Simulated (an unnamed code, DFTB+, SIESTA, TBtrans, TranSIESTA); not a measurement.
**Transport through 1,4-butanedithiolate between two Au chains**

Which level of theory is enough for the transmission of 1,4-butanedithiolate between two Au chains? The current runs along the third cell vector; the first and last atoms are layers of the leads.

Program: SIESTA 5.4.2, TranSIESTA 5.4.2, TBtrans 5.4.2, the unnamed code and DFTB+ 25.1. Level of theory: PBE, numerical atomic orbitals (DZP), PseudoDojo norm-conserving files converted to PSML; other levels are named step by step, in the first sound run; inputs show where later runs differ. Results are calculated unless marked as measured.

Report form: the programs' logs are mostly left out.

## Step 1: Starting point

The cell holds 24 atoms: 10 Au, 2 S, 8 H and 4 C. Its edges and angles: a = 10.737 Å, b = 9.302 Å, c = 33.503 Å, α = 90.0°, β = 90.0°, γ = 90.0°. Regions: left electrode layer, 3 atoms (3 Au); scattering region, 18 atoms (4 Au, 2 S, 8 H and 4 C); right electrode layer, 3 atoms (3 Au). Vacuum lies along a and b. The structure's axis is c.

Coordinates:

```cif
data_structure
_symmetry_space_group_name_H-M 'P 1'
_symmetry_Int_Tables_number 1
_cell_length_a 10.7373
_cell_length_b 9.3019
_cell_length_c 33.5031
_cell_angle_alpha 90.000
_cell_angle_beta 90.000
_cell_angle_gamma 90.000
_cell_volume 3346.19
loop_
_atom_site_label
_atom_site_type_symbol
_atom_site_fract_x
_atom_site_fract_y
_atom_site_fract_z
_atom_site_occupancy
Au1 Au 0.50000 0.50000 0.03880 1
Au2 Au 0.50000 0.50000 0.11641 1
Au3 Au 0.50000 0.50000 0.19401 1
Au4 Au 0.50000 0.50000 0.27162 1
Au5 Au 0.50000 0.50000 0.34922 1
S6 S 0.39260 0.41974 0.40613 1
H7 H 0.37513 0.61770 0.45169 1
C8 C 0.38557 0.50136 0.45529 1
H9 H 0.58547 0.50654 0.46348 1
H10 H 0.30269 0.46069 0.47060 1
C11 C 0.50278 0.46627 0.47916 1
H12 H 0.51321 0.34939 0.48211 1
H13 H 0.48679 0.65061 0.51789 1
C14 C 0.49722 0.53373 0.52084 1
H15 H 0.69732 0.53931 0.52940 1
H16 H 0.41453 0.49346 0.53652 1
C17 C 0.61443 0.49864 0.54471 1
H18 H 0.62487 0.38230 0.54831 1
S19 S 0.60740 0.58026 0.59387 1
Au20 Au 0.50000 0.50000 0.65078 1
Au21 Au 0.50000 0.50000 0.72838 1
Au22 Au 0.50000 0.50000 0.80599 1
Au23 Au 0.50000 0.50000 0.88359 1
Au24 Au 0.50000 0.50000 0.96120 1
```

## Step 2: The electrode

The half-infinite leads enter through self-energies, which come from the Hamiltonian of one bulk principal layer. This run also gives the lead's Fermi level, to which the junction is matched.

Contents of ELEC.fdf:

```
SystemLabel ELEC
NumberOfAtoms 3
NumberOfSpecies 4
%block ChemicalSpeciesLabel
  1 79 Au
  2 16 S
  3 1 H
  4 6 C
%endblock ChemicalSpeciesLabel
LatticeConstant 1.0 Ang
%block LatticeVectors
  10.737252 0.000000 0.000000
  0.000000 9.301916 0.000000
  0.000000 0.000000 7.800000
%endblock LatticeVectors
AtomicCoordinatesFormat Ang
%block AtomicCoordinatesAndAtomicSpecies
  5.368626 4.650958 1.300000 1
  5.368626 4.650958 3.900000 1
  5.368626 4.650958 6.500000 1
%endblock AtomicCoordinatesAndAtomicSpecies
XC.Functional GGA
XC.Authors PBE
PAO.BasisSize DZP
PAO.EnergyShift 0.01 Ry
PAO.SplitNorm 0.15
Mesh.Cutoff 300 Ry
ElectronicTemperature 300 K
Spin non-polarized
MaxSCFIterations 200
SCF.MustConverge true
SCF.DM.Tolerance 0.0001
SCF.H.Tolerance 0.001 eV
SCF.Mixer.Method Pulay
SCF.Mixer.Weight 0.1
SCF.Mixer.History 10
WriteMullikenPop 1
%block kgrid.MonkhorstPack
  1 0 0 0.0
  0 1 0 0.0
  0 0 40 0.0
%endblock kgrid.MonkhorstPack
Diag.ParallelOverK true
TS.HS.Save true
```

On the command line:

```sh
> OMP_NUM_THREADS=1 siesta ELEC.fdf > dzp.lead.out
```

This step gave:

* free energy: -12086.7066 eV
* Fermi energy: -5.262 eV
* orbitals: 57
* largest coupling past the next principal layer: 0 eV

SIESTA lists orbital radii in bohr. The longest on the lead's atoms, 6.13 bohr, is 3.24 Å, so two such orbitals overlap up to 6.49 Å; the nearest atoms of layers two apart are 10.40 Å apart. The projectors of the pseudopotentials let the Hamiltonian reach a little farther than the overlap.

A principal layer may touch only the next one. The stored Hamiltonian has no element past the next layer.

## Step 3: The junction at zero bias, case PBE, DZP

This step: PBE, numerical atomic orbitals (DZP), PseudoDojo norm-conserving files converted to PSML; open system by non-equilibrium Green functions (TranSIESTA 5.4.2).

The scattering region is made self-consistent with the leads attached; the density comes from a contour in the complex plane, and the charge is free to flow in or out.

Contents of DEV.fdf:

```
SystemLabel DEV
NumberOfAtoms 24
NumberOfSpecies 4
%block ChemicalSpeciesLabel
  1 79 Au
  2 16 S
  3 1 H
  4 6 C
%endblock ChemicalSpeciesLabel
LatticeConstant 1.0 Ang
%block LatticeVectors
  10.737252 0.000000 0.000000
  0.000000 9.301916 0.000000
  0.000000 0.000000 33.503122
%endblock LatticeVectors
AtomicCoordinatesFormat Ang
%block AtomicCoordinatesAndAtomicSpecies
  5.368626 4.650958 1.300000 1
  5.368626 4.650958 3.900000 1
  5.368626 4.650958 6.500000 1
  5.368626 4.650958 9.100000 1
  5.368626 4.650958 11.700000 1
  4.215419 3.904372 13.606626 2
  4.027917 5.745826 15.132945 3
  4.139967 4.663654 15.253756 4
  6.286302 4.711829 15.528178 3
  3.250010 4.285273 15.766636 3
  5.398479 4.337206 16.053254 4
  5.510480 3.250012 16.152276 3
  5.226783 6.051916 17.350845 3
  5.338784 4.964720 17.449866 4
  7.487252 5.016647 17.736494 3
  4.450958 4.590100 17.974940 3
  6.597291 4.638270 18.249369 4
  6.709338 3.556097 18.370178 3
  6.521833 5.397551 19.896499 2
  5.368626 4.650958 21.803122 1
  5.368626 4.650958 24.403122 1
  5.368626 4.650958 27.003122 1
  5.368626 4.650958 29.603122 1
  5.368626 4.650958 32.203122 1
%endblock AtomicCoordinatesAndAtomicSpecies
XC.Functional GGA
XC.Authors PBE
PAO.BasisSize DZP
PAO.EnergyShift 0.01 Ry
PAO.SplitNorm 0.15
Mesh.Cutoff 300 Ry
ElectronicTemperature 300 K
Spin non-polarized
MaxSCFIterations 200
SCF.MustConverge true
SCF.DM.Tolerance 0.002
SCF.H.Tolerance 0.03 eV
TS.SCF.DM.Tolerance 0.0001
TS.SCF.H.Tolerance 2.205e-04 Ry
SCF.Mixer.Method Pulay
SCF.Mixer.Weight 0.1
SCF.Mixer.History 10
WriteMullikenPop 1
%block kgrid.MonkhorstPack
  1 0 0 0.0
  0 1 0 0.0
  0 0 5 0.0
%endblock kgrid.MonkhorstPack
%block TS.Elecs
  Left
  Right
%endblock TS.Elecs
%block TS.Elec.Left
  HS ELEC.TSHS
  chemical-potential Left
  semi-inf-direction -A3
  electrode-position 1
  bulk true
  Eta 0.0001 eV
  Out-of-core true
  tbt.Out-of-core false
%endblock TS.Elec.Left
%block TS.Elec.Right
  HS ELEC.TSHS
  chemical-potential Right
  semi-inf-direction +A3
  electrode-position end -1
  bulk true
  Eta 0.0001 eV
  Out-of-core true
  tbt.Out-of-core false
%endblock TS.Elec.Right
%block TS.ChemPots
  Left
  Right
%endblock TS.ChemPots
%block TS.ChemPot.Left
  mu V/2
  contour.eq
    begin
      C-Left
      T-Left
    end
%endblock TS.ChemPot.Left
%block TS.Contour.C-Left
  part circle
  from -130.0 eV + V/2 to -10 kT + V/2
  points 40
  method g-legendre
%endblock TS.Contour.C-Left
%block TS.Contour.T-Left
  part tail
  from prev to inf
  points 10
  method g-fermi
%endblock TS.Contour.T-Left
%block TS.ChemPot.Right
  mu -V/2
  contour.eq
    begin
      C-Right
      T-Right
    end
%endblock TS.ChemPot.Right
%block TS.Contour.C-Right
  part circle
  from -130.0 eV - V/2 to -10 kT - V/2
  points 40
  method g-legendre
%endblock TS.Contour.C-Right
%block TS.Contour.T-Right
  part tail
  from prev to inf
  points 10
  method g-fermi
%endblock TS.Contour.T-Right
TS.Elecs.Neglect.Principal true
TS.Contours.Eq.Pole 2.5 eV
%block TS.Contours.nEq
  neq
%endblock TS.Contours.nEq
%block TS.Contour.nEq.neq
  part line
  from -|V|/2 - 5 kT to |V|/2 + 5 kT
  delta 0.02 eV
  method mid-rule
%endblock TS.Contour.nEq.neq
Diag.ParallelOverK true
SaveElectrostaticPotential true
DM.UseSaveDM true
SolutionMethod transiesta
TS.Voltage 0 eV
TS.SCF.dQ.Converge false
TS.Contours.nEq.Eta 0.005 eV
```

On the command line:

```sh
> OMP_NUM_THREADS=1 siesta DEV.fdf > dzp.scf0.out
```

Numbers from this step:

```yaml
orbitals: 308
excess_charge_of_the_open_region: 0.00666 e
```

The open region is not held to a fixed charge; it ends 0.0067 electron over neutrality, which is small. The largest force on an atom between the electrode layers and over 3 Å from them is 1.4 eV/Å, so this geometry lies well off its minimum at this level.

## Step 4: T(E) at 0 V, case PBE, DZP

This step: PBE, numerical atomic orbitals (DZP), PseudoDojo norm-conserving files converted to PSML; open system by non-equilibrium Green functions (TBtrans 5.4.2).

With the Hamiltonian fixed, the transmission follows on an energy grid along the real axis; no further self-consistency is needed.

Contents of TBT.fdf:

```
TS.Voltage 0 eV
%block TBT.k
  1 0 0 0.0
  0 1 0 0.0
  0 0 1 0.0
%endblock TBT.k
%block TBT.Contour.line
  from -2.0125 eV to 2.0125 eV
  delta 0.025 eV
  method mid-rule
%endblock TBT.Contour.line
TBT.T.Bulk true
TBT.DOS.Gf true
TBT.T.Eig 3
TBT.Elecs.Eta 0.0001 eV
TBT.DOS.A true
TBT.Current.Orb true
%include DEV.fdf
```

On the command line:

```sh
> OMP_NUM_THREADS=1 tbtrans TBT.fdf > dzp.tbt0.out
```

This step gave:

```
transmission at the Fermi level : 0.9351
open channels of the lead       : 0.9996
conductance                     : 0.5505 G₀
thermopower                     : 70.86 μV/K
```

One spin. Transmission against energy, zero at the Fermi level:

```
energy (eV)  transmission
     -2.000        0.0842
     -1.900        0.0631
     -1.800        0.0548
     -1.725         0.983
     -1.700         0.924
     -1.600        0.0185
     -1.500        0.0133
     -1.400        0.0117
     -1.300        0.0108
     -1.200        0.0111
     -1.100        0.0614
     -1.050         0.947
     -1.000         0.136
     -0.900        0.0886
     -0.800        0.0705
     -0.700        0.0648
     -0.600        0.0708
     -0.500        0.0910
     -0.400         0.144
     -0.300         0.291
     -0.200         0.710
     -0.125         0.989
     -0.100         0.922
      0.000         0.935
      0.100        0.0167
      0.200       0.00351
      0.300       0.00145
      0.400        7.8e-4
      0.500        4.8e-4
      0.600        3.2e-4
      0.700        2.3e-4
      0.800        1.7e-4
      0.900        1.3e-4
      1.000        1.0e-4
      1.100        7.9e-5
      1.200        6.4e-5
      1.300        5.2e-5
      1.400        4.2e-5
      1.500        3.5e-5
      1.600        2.9e-5
      1.700        2.4e-5
      1.800        2.0e-5
      1.900        1.6e-5
      2.000        1.4e-5
```

Mulliken DOS an atom, one spin over height of the atomic layer and energy from the Fermi level.

log10 of the mean of each cell in states/eV. Values, 12 rows by 10 columns:
```
-1.3 -1.0 -1.4 -2.7 -3.1 -3.1 -2.7 -1.4 -1.0 -1.3
-1.4 -1.0 -1.4 -2.7 -3.0 -3.0 -2.7 -1.4 -1.0 -1.4
-1.4 -1.0 -1.3 -2.6 -3.0 -3.0 -2.6 -1.3 -1.0 -1.4
-1.3 -0.9 -1.2 -2.6 -2.9 -2.9 -2.6 -1.2 -0.9 -1.3
-1.0 -0.9 -1.0 -2.5 -2.8 -2.8 -2.5 -1.0 -0.9 -1.0
-0.5 -0.6 -0.3 -1.9 -2.0 -2.0 -1.9 -0.3 -0.6 -0.5
 0.1 -0.2  0.1 -1.6 -1.6 -1.6 -1.6  0.1 -0.2  0.1
 0.2 -0.3 -0.3 -1.9 -2.0 -2.0 -1.9 -0.3 -0.3  0.2
 0.7  0.0 -0.3 -1.7 -2.1 -2.1 -1.7 -0.3  0.0  0.7
 0.5  0.2 -0.2 -1.4 -2.0 -2.0 -1.4 -0.2  0.2  0.5
-0.2  0.2 -0.8 -2.0 -2.4 -2.4 -2.0 -0.8  0.2 -0.2
-0.2  0.7 -0.5 -1.5 -2.1 -2.1 -1.5 -0.5  0.7 -0.2
```
Columns: height of the atomic layer (Å) from 9.1 to 24.4 (not evenly spaced); rows upwards: energy from the Fermi level (eV) from -2 to 2.

One spin. The open channels of the lead by energy, zero at the Fermi level:

```
energy (eV)  open channels of the lead
     -2.000                       3.00
     -1.800                       3.00
     -1.600                       3.00
     -1.400                       3.00
     -1.200                       3.00
     -1.000                       5.99
     -0.800                       5.99
     -0.600                       4.00
     -0.400                       4.00
     -0.200                       4.00
      0.000                      1.000
      0.200                      1.000
      0.400                      1.000
      0.600                      1.000
      0.800                      1.000
      1.000                      1.000
      1.200                      1.000
      1.400                      1.000
      1.600                      1.000
      1.800                      1.000
      2.000                      1.000
```

The density of states, device has structure finer than the step of the table below, so its rows give means over 0.1 eV, whole bins alone (the curve runs from -2 to 2 eV). Peaks (eV: height): -1.73: 35.6, -1.07: 40.0, 0.00: 15.6.

One spin; device region. The density of states, device by energy, zero at the Fermi level; means over each step:

```
energy (eV)  density of states, device (states/eV)
       -1.9                                   6.81
       -1.8                                   8.06
       -1.7                                   22.3
       -1.6                                   4.88
       -1.5                                   3.89
       -1.4                                   3.71
       -1.3                                   3.73
       -1.2                                   4.64
       -1.1                                   22.4
       -1.0                                   19.0
       -0.9                                   16.2
       -0.8                                   13.0
       -0.7                                   6.27
       -0.6                                   5.00
       -0.5                                   5.10
       -0.4                                   5.32
       -0.3                                   5.93
       -0.2                                   7.39
       -0.1                                   6.90
        0.0                                   8.56
        0.1                                   1.94
        0.2                                   1.15
        0.3                                  0.897
        0.4                                  0.750
        0.5                                  0.652
        0.6                                  0.582
        0.7                                  0.532
        0.8                                  0.494
        0.9                                  0.465
        1.0                                  0.443
        1.1                                  0.425
        1.2                                  0.411
        1.3                                  0.400
        1.4                                  0.391
        1.5                                  0.384
        1.6                                  0.378
        1.7                                  0.373
        1.8                                  0.368
        1.9                                  0.364
```

The eigenchannel transmission by energy, zero at the Fermi level:

```
energy (eV)  channel 1  channel 2  channel 3
     -2.000     0.0830    0.00103     1.5e-4
     -1.800     0.0544     2.4e-4     7.1e-5
     -1.600     0.0184     1.3e-5     2.6e-6
     -1.400     0.0115     1.3e-4     4.1e-5
     -1.200     0.0104     6.7e-4     4.4e-5
     -1.000      0.136     3.3e-4     4.8e-5
     -0.800     0.0701     3.8e-4     4.6e-5
     -0.600     0.0706     2.2e-4     4.3e-5
     -0.400      0.144     7.7e-5     3.8e-5
     -0.200      0.710     3.8e-5     1.0e-5
      0.000      0.935    2.9e-10    2.7e-13
      0.200    0.00351    1.3e-12    1.3e-15
      0.400     7.8e-4    1.3e-13    5.4e-17
      0.600     3.2e-4    2.5e-14    8.7e-18
      0.800     1.7e-4    7.6e-15    2.2e-18
      1.000     1.0e-4    3.1e-15    2.0e-18
      1.200     6.4e-5    1.6e-15    1.1e-18
      1.400     4.2e-5    9.7e-16    1.1e-18
      1.600     2.9e-5    7.1e-16    1.1e-18
      1.800     2.0e-5    6.0e-16    1.5e-18
      2.000     1.4e-5    6.0e-16    1.7e-18
```

The conductance is 0.550 G0. That is a thermal mean; T at the Fermi level itself gives 0.935 G0. By hand: With G0 = 2e²/h = 77.48 µS, G = 0.550 × 77.48 µS = 42.7 µS, a resistance of 23.4 kΩ.

## Step 5: The same cell by plane waves

This step: PBE, plane waves with PAW; transmission by layers (unnamed code).

Plane waves have no basis tied to the atoms, so this run checks the orbital bases from outside. It uses PAW potentials and a periodic cell whose end atoms stand for the leads. Level: PBE, plane waves with PAW; transmission by layers.

Contents of input.yaml:

```yaml
crystal:
  lattice:
    - [10.7372522807, 0.0, 0.0]
    - [0.0, 9.3019156126, 0.0]
    - [0.0, 0.0, 33.5031220856]
  atoms:
    - { symbol: Au, position: [0.5, 0.5, 0.0388023539] }
    - { symbol: Au, position: [0.5, 0.5, 0.1164070617] }
    - { symbol: Au, position: [0.5, 0.5, 0.1940117695] }
    - { symbol: Au, position: [0.5, 0.5, 0.2716164773] }
    - { symbol: Au, position: [0.5, 0.5, 0.3492211851] }
    - { symbol: S, position: [0.39259755, 0.419738491, 0.4061300914] }
    - { symbol: H, position: [0.375134828, 0.617703517, 0.4516876148] }
    - { symbol: C, position: [0.385570447, 0.501364901, 0.4552935538] }
    - { symbol: H, position: [0.585466539, 0.50654399, 0.4634845032] }
    - { symbol: H, position: [0.30268547, 0.460687099, 0.4706019923] }
    - { symbol: C, position: [0.502780288, 0.466270245, 0.4791569576] }
    - { symbol: H, position: [0.513211398, 0.34939168, 0.4821125687] }
    - { symbol: H, position: [0.486789657, 0.650609602, 0.5178874116] }
    - { symbol: C, position: [0.497220687, 0.533730947, 0.5208429958] }
    - { symbol: H, position: [0.697315485, 0.539313312, 0.5293982447] }
    - { symbol: H, position: [0.414534168, 0.493457533, 0.5365153866] }
    - { symbol: C, position: [0.614430119, 0.498635949, 0.5447065225] }
    - { symbol: H, position: [0.624865453, 0.382297257, 0.5483124311] }
    - { symbol: S, position: [0.607402458, 0.58026226, 0.5938699919] }
    - { symbol: Au, position: [0.5, 0.5, 0.6507788149] }
    - { symbol: Au, position: [0.5, 0.5, 0.7283835227] }
    - { symbol: Au, position: [0.5, 0.5, 0.8059882305] }
    - { symbol: Au, position: [0.5, 0.5, 0.8835929383] }
    - { symbol: Au, position: [0.5, 0.5, 0.9611976461] }
kpoints:
  mp_grid: { grid: [1, 1, 3] }
hamiltonian:
  xc: pbe
scf:
  occupations: { method: fermi_dirac, width: 0.05 }
output:
  transmission:
    leads: [[0, 1]]
    e_range: [-2.0, 2.0]
    de: 0.05
    kmesh: [1, 1]
    reduced_basis: true
  write_potential: true
  write_density: true
  volumetric_format: npy
```

On the command line:

```sh
> dft run input.yaml --threads 1 --pin off --max-ram 4096MiB --backend cpu --events-out ev --progress --plain --runs-dir out
```

The job ended after 25 min (1 thread; peak memory 3.2 GiB).

The run was cut off at its time limit.

The time given ran out before the run ended, so this step gives no result.

## Step 6: Self-consistent junction, 0 V, case basis SZP

This step: PBE, numerical atomic orbitals (SZP), PseudoDojo norm-conserving files converted to PSML; open system by non-equilibrium Green functions (TranSIESTA 5.4.2).

Changed here: basis SZP. A smaller basis is cheaper as a rule and a larger one more complete; the conductance shows what that is worth. The electrode was run again at this level first.

DEV.fdf, as its differences from that of step 3:

```diff
@@ -44,3 +44,3 @@
 XC.Authors PBE
-PAO.BasisSize DZP
+PAO.BasisSize SZP
 PAO.EnergyShift 0.01 Ry
```

On the command line:

```sh
> OMP_NUM_THREADS=1 siesta DEV.fdf > szp.scf0.out
```

This step gave:

| Quantity | Value |
| --- | --- |
| orbitals | 216 |
| excess charge of the open region | 0.00368 e |

The open region is not held to a fixed charge; it ends 0.0037 electron over neutrality, which is small. The largest force on an atom between the electrode layers and over 3 Å from them is 2.5 eV/Å, so this geometry lies well off its minimum at this level.

## Step 7: T(E) at 0 V, case basis SZP

This step: PBE, numerical atomic orbitals (SZP), PseudoDojo norm-conserving files converted to PSML; open system by non-equilibrium Green functions (TBtrans 5.4.2).

TBT.fdf is that of step 4.

On the command line:

```sh
> OMP_NUM_THREADS=1 tbtrans TBT.fdf > szp.tbt0.out
```

One spin. The transmission by energy, zero at the Fermi level:

```
energy (eV)  transmission
     -2.000        0.0506
     -1.900        0.0405
     -1.800        0.0542
     -1.725         0.991
     -1.700         0.245
     -1.600        0.0150
     -1.500        0.0117
     -1.400        0.0112
     -1.300        0.0116
     -1.200        0.0135
     -1.100        0.0142
     -1.000        0.0174
     -0.900        0.0448
     -0.825         0.284
     -0.800         0.176
     -0.700        0.0670
     -0.600        0.0711
     -0.500        0.0916
     -0.400         0.144
     -0.300         0.277
     -0.200         0.619
     -0.100         1.000
      0.000         0.596
      0.100       0.00916
      0.200       0.00281
      0.300       0.00141
      0.400        8.6e-4
      0.500        5.8e-4
      0.600        4.1e-4
      0.700        3.0e-4
      0.800        2.3e-4
      0.900        1.8e-4
      1.000        1.5e-4
      1.100        1.2e-4
      1.200        9.7e-5
      1.300        8.0e-5
      1.400        6.7e-5
      1.500        5.6e-5
      1.600        4.8e-5
      1.700        4.0e-5
      1.800        3.4e-5
      1.900        2.9e-5
      2.000        2.4e-5
```

The conductance is 0.366 G0, 0.66 times that of the case PBE, DZP. That is a thermal mean; T at the Fermi level itself gives 0.596 G0.

(Part 1 of 2 ends here.)

[Logs are printed without paths, hosts, clocks, repeated set-up lines and the standing remarks that a program may print on its own settings, such as how far it seeks lower states.]

[Hosts, paths, dates, database ids (printed as entryN), source tags and the programs' standing remarks are cut or masked in the printed files.]
